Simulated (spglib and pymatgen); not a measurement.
## K2CrAgF6 in Fm-3m

Space group Fm-3m (No. 225); a = b = c = 8.671 Å, α = β = γ = 90.00°

```json
[
 {"atom": "K", "site": "8c", "symmetry": "-43m", "x": "0.2500", "y": "0.2500", "z": "0.2500"},
 {"atom": "Cr", "site": "4a", "symmetry": "m-3m", "x": "0.0000", "y": "0.0000", "z": "0.0000"},
 {"atom": "Ag", "site": "4b", "symmetry": "m-3m", "x": "0.5000", "y": "0.5000", "z": "0.5000"},
 {"atom": "F", "site": "24e", "symmetry": "4m.m", "x": "0.0000", "y": "0.0000", "z": "0.2233"}
]
```

Problem. Expand the sites to the full conventional cell.

Solution. 40 atoms, in fractional coordinates:

```json
[
 {"atom": "K", "x": "0.2500", "y": "0.2500", "z": "0.2500"},
 {"atom": "K", "x": "0.2500", "y": "0.2500", "z": "0.7500"},
 {"atom": "K", "x": "0.2500", "y": "0.7500", "z": "0.2500"},
 {"atom": "K", "x": "0.2500", "y": "0.7500", "z": "0.7500"},
 {"atom": "K", "x": "0.7500", "y": "0.2500", "z": "0.2500"},
 {"atom": "K", "x": "0.7500", "y": "0.2500", "z": "0.7500"},
 {"atom": "K", "x": "0.7500", "y": "0.7500", "z": "0.2500"},
 {"atom": "K", "x": "0.7500", "y": "0.7500", "z": "0.7500"},
 {"atom": "Cr", "x": "0.0000", "y": "0.0000", "z": "0.0000"},
 {"atom": "Cr", "x": "0.0000", "y": "0.5000", "z": "0.5000"},
 {"atom": "Cr", "x": "0.5000", "y": "0.0000", "z": "0.5000"},
 {"atom": "Cr", "x": "0.5000", "y": "0.5000", "z": "0.0000"},
 {"atom": "Ag", "x": "0.0000", "y": "0.0000", "z": "0.5000"},
 {"atom": "Ag", "x": "0.0000", "y": "0.5000", "z": "0.0000"},
 {"atom": "Ag", "x": "0.5000", "y": "0.0000", "z": "0.0000"},
 {"atom": "Ag", "x": "0.5000", "y": "0.5000", "z": "0.5000"},
 {"atom": "F", "x": "0.0000", "y": "0.0000", "z": "0.2233"},
 {"atom": "F", "x": "0.0000", "y": "0.0000", "z": "0.7767"},
 {"atom": "F", "x": "0.0000", "y": "0.2233", "z": "0.0000"},
 {"atom": "F", "x": "0.0000", "y": "0.2767", "z": "0.5000"},
 {"atom": "F", "x": "0.0000", "y": "0.5000", "z": "0.2767"},
 {"atom": "F", "x": "0.0000", "y": "0.5000", "z": "0.7233"},
 {"atom": "F", "x": "0.0000", "y": "0.7233", "z": "0.5000"},
 {"atom": "F", "x": "0.0000", "y": "0.7767", "z": "0.0000"},
 {"atom": "F", "x": "0.2233", "y": "0.0000", "z": "0.0000"},
 {"atom": "F", "x": "0.2233", "y": "0.5000", "z": "0.5000"},
 {"atom": "F", "x": "0.2767", "y": "0.0000", "z": "0.5000"},
 {"atom": "F", "x": "0.2767", "y": "0.5000", "z": "0.0000"},
 {"atom": "F", "x": "0.5000", "y": "0.0000", "z": "0.2767"},
 {"atom": "F", "x": "0.5000", "y": "0.0000", "z": "0.7233"},
 {"atom": "F", "x": "0.5000", "y": "0.2233", "z": "0.5000"},
 {"atom": "F", "x": "0.5000", "y": "0.2767", "z": "0.0000"},
 {"atom": "F", "x": "0.5000", "y": "0.5000", "z": "0.2233"},
 {"atom": "F", "x": "0.5000", "y": "0.5000", "z": "0.7767"},
 {"atom": "F", "x": "0.5000", "y": "0.7233", "z": "0.0000"},
 {"atom": "F", "x": "0.5000", "y": "0.7767", "z": "0.5000"},
 {"atom": "F", "x": "0.7233", "y": "0.0000", "z": "0.5000"},
 {"atom": "F", "x": "0.7233", "y": "0.5000", "z": "0.0000"},
 {"atom": "F", "x": "0.7767", "y": "0.0000", "z": "0.0000"},
 {"atom": "F", "x": "0.7767", "y": "0.5000", "z": "0.5000"}
]
```

The structure is the DFT-relaxed one (GGA, GGA+U or r2SCAN) of Materials Project entry mp-1112287. Analysis: spglib and pymatgen, 0.01 Å.
